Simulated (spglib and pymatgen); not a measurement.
**Tb2Re2Si2C in C2/m**

Space group C2/m (No. 12); a = 10.986 Å, b = 4.008 Å, c = 6.967 Å, α = 90.00°, β = 127.66°, γ = 90.00°

```
atom  site  symmetry       x       y       z
----  ----  --------  ------  ------  ------
Tb      4i         m  0.0719  0.5000  0.3002
Si      4i         m  0.1429  0.0000  0.6838
Re      4i         m  0.2067  0.0000  0.0919
C       2a       2/m  0.0000  0.0000  0.0000
```

### Question
Describe the stacking of atomic layers parallel to (010) and the surface mesh of an ideal cut.

### Answer
Surface mesh 6.967 Å × 8.701 Å, angle 91.7°, area 60.60 Å². The stacking repeats (up to a lateral shift) every 2.004 Å. Layers (atoms within 0.1 Å grouped), per mesh:

```tsv
layer	height (Å)	atoms	gap to next (Å)
1	0.00	C Re2 Si2 Tb2	2.00
```

The structure is the DFT-relaxed one (GGA, GGA+U or r2SCAN) of Materials Project entry mp-1025189. Analysis: spglib and pymatgen, 0.01 Å.
